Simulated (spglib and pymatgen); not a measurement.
Space group P2₁/c (No. 14); a = 6.5084 Å, b = 14.2012 Å, c = 6.1203 Å, α = γ = 90.00°, β = 109.87°

```
atom  site  symmetry       x       y       z
----  ----  --------  ------  ------  ------
Sr      4e         1  0.6884  0.3968  0.3039
B       4e         1  0.0344  0.0839  0.4302
B       4e         1  0.2289  0.2279  0.1781
S       4e         1  0.2323  0.5075  0.1427
S       4e         1  0.4137  0.2610  0.4918
S       4e         1  0.1292  0.0998  0.1687
S       4e         1  0.0275  0.8042  0.4404
```

Primitive lattice vectors (Å):
```
 6.5084   0.0000   0.0000
 0.0000  14.2012   0.0000
-2.0803   0.0000   5.7560
```

Give the reciprocal lattice vectors (with 2π) and the volume of the Brillouin zone.

rows in 1/Å:
```
0.9654  0.0000  0.3489
0.0000  0.4424  0.0000
0.0000  0.0000  1.0916
```

Zone volume 0.4663 Å⁻³.

Reduce the Γ-centred 4×2×4 Monkhorst–Pack mesh by symmetry and time reversal: how many points are left?

20 of 32.

Structure: Materials Project mp-8947, relaxed with DFT. By spglib and pymatgen, symprec 0.01 Å.
